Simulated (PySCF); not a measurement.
Gas-phase reaction: CH3SiH + H2 + (CH3)3SiH ⇌ 2 ethylsilane

Method: PySCF energies plus ideal-gas RRHO corrections (1 bar). † marks an energy on the PBE0/def2-TZVP geometry and frequencies; other levels use their own. CCSD(T) freezes the core. 6-31G* has spherical d functions here. All species are closed-shell singlets. B3LYP is the form with VWN-RPA correlation. CH3SiH: computed as isolated molecules; such fragments, hydroxides, amides, oligomers or adducts are transient or little studied in the gas. CCSD(T) isn't extrapolated to the basis-set limit. The harmonic model lacks anharmonicity and excited electronic states, which grow with temperature; levels with a mode under 35 cm⁻¹ are left out. Internal rotation in CH3SiH, (CH3)3SiH, ethylsilane is treated as a harmonic vibration of one conformer, which makes the entropy rough.

```tsv
level	ΔE electronic, kJ	ΔH°(298 K), kJ	ΔS°(298 K), J/K	ΔG°(800 K), kJ
B3LYP/6-31G*	-156	-143	-126	-36
BLYP/def2-TZVP†	-128	-114	-127	-6
CCSD(T)/def2-SVP†	-174	-160	-127	-52
HF/6-31G*	-173	-157	-125	-50
M06-2X/def2-TZVP†	-138	-124	-127	-16
PBE/def2-TZVP†	-144	-130	-127	-22
PBE0/def2-TZVP	-157	-143	-127	-35
r2SCAN/def2-TZVP†	-155	-141	-127	-33
ωB97M-V/def2-TZVP†	-141	-127	-127	-19
ωB97X-V/def2-TZVP†	-164	-150	-127	-42
```
ΔH° is lowest at CCSD(T)/def2-SVP† and highest at BLYP/def2-TZVP†. No reference value is set beside these.
